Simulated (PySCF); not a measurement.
Isomers of C3H4O2. Gas-phase values, no solvent. One relaxed conformer stands for each flexible species; it need not be the lowest. Strings in code marks are SMILES.

The four lowest singlet excitations (Tamm–Dancoff). Level of theory: B3LYP-D3(BJ)/def2-TZVP in PySCF 2.14.0. B3LYP has the VWN-RPA correlation part, as in Gaussian. Excitations are Tamm–Dancoff values on a coarser integration grid. The basis has no diffuse functions, so Rydberg states are missing or too high.

```
state  energy (eV)  wavelength (nm)  oscillator strength
-----  -----------  ---------------  -------------------
S1            3.79              327                0.000
S2            5.74              216                0.002
S3            6.55              189                0.061
S4            7.10              175                0.020
```

Task: Say which member gives these states.
A. `OC1=COC1` (H–O–C–C torsion 0°)
B. `OC#CCO`
C. `O=C=CCO`
D. `C1=COCO1`

Result: C, `O=C=CCO`
